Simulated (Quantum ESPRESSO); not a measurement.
Parameter sweep on ZrO2 (P4_2/nmc, 6 atoms in the cell)

```
ZrO2
1.0
    3.65597     0.00000     0.00000
    0.00000     3.65597     0.00000
    0.00000     0.00000     5.30615
Zr O
2 4
Direct
  0.00000   0.00000   0.00000
  0.50000   0.50000   0.50000
  0.00000   0.50000   0.30177
  0.00000   0.50000   0.80177
  0.50000   0.00000   0.19823
  0.50000   0.00000   0.69823
```

Base run A: Quantum ESPRESSO with PBE, PSlibrary PAW (PBE, semicore) pseudopotentials, self-consistent single point.

Its settings: ecutwfc = 55 Ry; ecutrho = 330 Ry; occupations = fixed; potentials = {Zr: Zr.pbe-spn-kjpaw_psl.1.0.0.UPF, O: O.pbe-n-kjpaw_psl.0.1.UPF}; K_POINTS = automatic 7 7 5 0 0 0; nbnd = 28; conv_thr = 1e-10 Ry.

The starting cell comes from a database of computed structures (which also holds hypothetical and non-ambient phases and stackings), without a prior relaxation at this level. Its lattice was rescaled by a random factor within 2.5 % of one. In the base run, with a pressure of about -6 GPa the cell is away from its equilibrium volume at this level.

ΔF is the free energy per atom less that of run A. 

Runs:
- B: 2 x 1 x 1 supercell, mesh divided and rounded up; nbnd: 28 → 52; K_POINTS: automatic 7 7 5 0 0 0 → automatic 4 7 5 0 0 0
- C: 1 x 2 x 1 supercell, mesh divided and rounded up; nbnd: 28 → 52; K_POINTS: automatic 7 7 5 0 0 0 → automatic 7 4 5 0 0 0
- D: 1 x 1 x 2 supercell, mesh divided and rounded up; nbnd: 28 → 52; K_POINTS: automatic 7 7 5 0 0 0 → automatic 7 7 3 0 0 0
- E: 2 x 2 x 1 supercell at the zone centre alone; nbnd: 28 → 100; K_POINTS: automatic 7 7 5 0 0 0 → automatic 1 1 1 0 0 0

```
run  ΔF (meV/atom)  pressure (GPa)  largest force (eV/Å)  gap on the mesh (eV)  k-points  valence electrons  rough core time (s)
---  -------------  --------------  --------------------  --------------------  --------  -----------------  -------------------
A             0.00           -6.49                 0.225                 3.892        30                 48                   90
B             0.00           -6.49                 0.225                 3.892        36                 96                  700
C             0.00           -6.49                 0.225                 3.892        36                 96                  700
D             0.00           -6.49                 0.225                 3.885        20                 96                  400
E            129.2           -4.70                 0.326                 3.896         1                192                  200
```

Run E against A: The free energy goes up by 129 meV/atom, the pressure goes from -6.49 to -4.70 GPa, the largest force goes from 0.225 to 0.326 eV/Å and the gap on the mesh hardly changes (3.892 to 3.896 eV).

Run D against A: The free energy hardly moves (within 1 meV/atom), the pressure stays at -6.49 GPa, the largest force stays at 0.225 eV/Å and the gap on the mesh moves little (3.892 to 3.885 eV).
